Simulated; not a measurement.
Input:

Input for the program:
```yaml
crystal:
  periodic: [false, false, false]
  atoms:
    - {symbol: C, position_ang: [2.54103258, 0.05132210, -0.59560414]}
    - {symbol: C, position_ang: [1.14791260, 0.49353876, -0.85124403]}
    - {symbol: C, position_ang: [0.08739898, -0.19980636, 0.02071572]}
    - {symbol: C, position_ang: [0.28301284, 0.15051295, 1.49606608]}
    - {symbol: C, position_ang: [-1.32139996, 0.14446140, -0.47608797]}
    - {symbol: C, position_ang: [-2.44716170, -0.60875689, 0.22786842]}
    - {symbol: H, position_ang: [3.38311664, 0.69923804, -0.79448809]}
    - {symbol: H, position_ang: [2.74971677, -0.97736411, -0.33030100]}
    - {symbol: H, position_ang: [1.06782513, 1.57963472, -0.72370126]}
    - {symbol: H, position_ang: [0.89128803, 0.30998714, -1.90814341]}
    - {symbol: H, position_ang: [0.22630662, -1.28266885, -0.09503282]}
    - {symbol: H, position_ang: [1.30398554, -0.06355161, 1.81538013]}
    - {symbol: H, position_ang: [-0.39346564, -0.41083081, 2.14093727]}
    - {symbol: H, position_ang: [0.09940686, 1.21616258, 1.66292794]}
    - {symbol: H, position_ang: [-1.37097887, -0.06416655, -1.54931427]}
    - {symbol: H, position_ang: [-1.47927914, 1.22369596, -0.36851189]}
    - {symbol: H, position_ang: [-2.29681252, -1.68933742, 0.16045827]}
    - {symbol: H, position_ang: [-2.51269251, -0.34865773, 1.28519622]}
    - {symbol: H, position_ang: [-3.41318877, -0.37977299, -0.22569165]}
basis:
  gaussian:
    orbitals: def2-TZVP
hamiltonian:
  xc: b3lyp
  dispersion: d3bj
magnetization: {spin_polarized: true, initial_magnetization: 1}
phonons: {temperatures: {t_min: 298.15, t_max: 298.15, t_step: 100}}
```

Task: What final total energy does it print?

Result: -236.52881 Eh (B3LYP-D3(BJ)/def2-TZVP). The basis has 264 functions.

It need not be the lowest isomer of its formula.
